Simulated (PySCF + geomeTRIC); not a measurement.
These are PySCF + geomeTRIC with PBE0-D4/def2-TZVP values and carry that method's errors. fastk is a local helper that only speeds up exchange builds. No frequencies were computed at this level.

```python
import json, numpy as np
from pyscf import gto, dft
from fastk import lowrank_exchange
atoms = """
C     -0.786711    -0.037859     0.046273
C      0.529976     0.025700    -0.031015
Cl     1.575047    -0.829532     1.034069
Cl     1.356631     0.970728    -1.206413
H     -1.407306     0.511087    -0.637812
H     -1.267637    -0.640124     0.794898
"""
def scf(charge, spin, dm0=None):
    mol = gto.M(atom=atoms, basis='def2-tzvp', ecp={}, charge=charge, spin=spin, verbose=3, max_memory=5040)
    mf = dft.KS(mol, xc='pbe0').density_fit(auxbasis="def2-universal-jkfit")
    mf.disp = 'd4'
    mf.grids.level = 3
    mf.conv_tol = 1e-8
    mf.max_cycle = 60
    mf.kernel(dm0)
    if not mf.converged:
        mf = mf.newton().run(mf.mo_coeff, mf.mo_occ).undo_soscf()
    return mf
mf = scf(0, 0)
from pyscf.geomopt.geometric_solver import kernel as optimize
path = []
done, mol = optimize(mf, maxsteps=80, assert_convergence=False, callback=lambda env: path.append((env["energy"], bool(env["g_scanner"].converged))))
res = dict(converged=bool(done and path[-1][1]), energy=path[-1][0], path=[e for e, c in path], xyz=mol.atom_coords(unit="Angstrom").tolist(), nao=mol.nao)
json.dump(res, open("result.json", "w"))
```

Output:

```
converged SCF energy = -997.449487827971
Geometry optimization cycle 1
converged SCF energy = -997.449487827065
cycle 1: E = -997.449487827  dE = -997.449  norm(grad) = 0.00870189
Geometry optimization cycle 2
converged SCF energy = -997.449586880512
cycle 2: E = -997.449586881  dE = -9.90534e-05  norm(grad) = 0.00378031
Geometry optimization cycle 3
converged SCF energy = -997.449597755413
cycle 3: E = -997.449597755  dE = -1.08749e-05  norm(grad) = 0.00283571
Geometry optimization cycle 4
converged SCF energy = -997.449609593151
cycle 4: E = -997.449609593  dE = -1.18377e-05  norm(grad) = 0.000387471
Geometry optimization cycle 5
converged SCF energy = -997.449609759783
cycle 5: E = -997.44960976  dE = -1.66633e-07  norm(grad) = 0.000324888
Geometry optimization cycle 6
converged SCF energy = -997.449610255563
cycle 6: E = -997.449610256  dE = -4.9578e-07  norm(grad) = 5.92372e-05
<class 'geometric.internal.Distance'> : 5
<class 'geometric.internal.Angle'> : 4
<class 'geometric.internal.OutOfPlane'> : 2
<class 'geometric.internal.Dihedral'> : 4
<class 'geometric.internal.TranslationX'> : 1
<class 'geometric.internal.TranslationY'> : 1
<class 'geometric.internal.TranslationZ'> : 1
<class 'geometric.internal.RotationA'> : 1
<class 'geometric.internal.RotationB'> : 1
<class 'geometric.internal.RotationC'> : 1
Step    0 : Gradient = 3.553e-03/5.220e-03 (rms/max) Energy = -997.4494878271
Step    1 : Displace = 1.032e-02/1.754e-02 (rms/max) Trust = 1.000e-01 (=) Grad = 1.543e-03/2.722e-03 (rms/max) E (change) = -997.4495868805 (-9.905e-05) Quality = 0.785
Step    2 : Displace = 6.249e-03/9.870e-03 (rms/max) Trust = 1.414e-01 (+) Grad = 1.158e-03/1.818e-03 (rms/max) E (change) = -997.4495977554 (-1.087e-05) Quality = 0.319
Step    3 : Displace = 3.129e-03/5.040e-03 (rms/max) Trust = 1.414e-01 (=) Grad = 1.582e-04/2.798e-04 (rms/max) E (change) = -997.4496095932 (-1.184e-05) Quality = 0.932
Step    4 : Displace = 2.287e-03/3.556e-03 (rms/max) Trust = 2.000e-01 (+) Grad = 1.326e-04/1.813e-04 (rms/max) E (change) = -997.4496097598 (-1.666e-07) Quality = 0.150
Step    5 : Displace = 1.121e-03/1.634e-03 (rms/max) Trust = 1.144e-03 (-) Grad = 2.418e-05/4.333e-05 (rms/max) E (change) = -997.4496102556 (-4.958e-07) Quality = 1.001
Converged! =D
```

Cost: about 60 core-seconds (a rough figure).
